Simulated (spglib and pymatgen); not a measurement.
Ba₃Ta₂CdO₉ in P-3m1

Space group P-3m1 (No. 164); a = 5.9521 Å, b = 5.9521 Å, c = 7.3648 Å, α = 90.00°, β = 90.00°, γ = 120.00°

| atom | site | symmetry | x | y | z |
|---|---|---|---|---|---|
| Ba | 2d | 3m. | 0.6667 | 0.3333 | 0.3350 |
| Ba | 1a | -3m. | 0.0000 | 0.0000 | 0.0000 |
| Ta | 2d | 3m. | 0.3333 | 0.6667 | 0.1677 |
| Cd | 1b | -3m. | 0.0000 | 0.0000 | 0.5000 |
| O | 6i | .m. | 0.1769 | 0.3538 | 0.3124 |
| O | 3e | .2/m. | 0.0000 | 0.5000 | 0.0000 |

Problem. Expand the sites to the full conventional cell.

Solution. 15 atoms, in fractional coordinates:

| atom | x | y | z |
|---|---|---|---|
| Ba | 0.3333 | 0.6667 | 0.6650 |
| Ba | 0.6667 | 0.3333 | 0.3350 |
| Ba | 0.0000 | 0.0000 | 0.0000 |
| Ta | 0.3333 | 0.6667 | 0.1677 |
| Ta | 0.6667 | 0.3333 | 0.8323 |
| Cd | 0.0000 | 0.0000 | 0.5000 |
| O | 0.1769 | 0.3538 | 0.3124 |
| O | 0.1769 | 0.8231 | 0.3124 |
| O | 0.3538 | 0.1769 | 0.6876 |
| O | 0.6462 | 0.8231 | 0.3124 |
| O | 0.8231 | 0.1769 | 0.6876 |
| O | 0.8231 | 0.6462 | 0.6876 |
| O | 0.0000 | 0.5000 | 0.0000 |
| O | 0.5000 | 0.0000 | 0.0000 |
| O | 0.5000 | 0.5000 | 0.0000 |

Structure: Materials Project mp-554669, relaxed with DFT. Analysis: spglib and pymatgen, 0.01 Å.
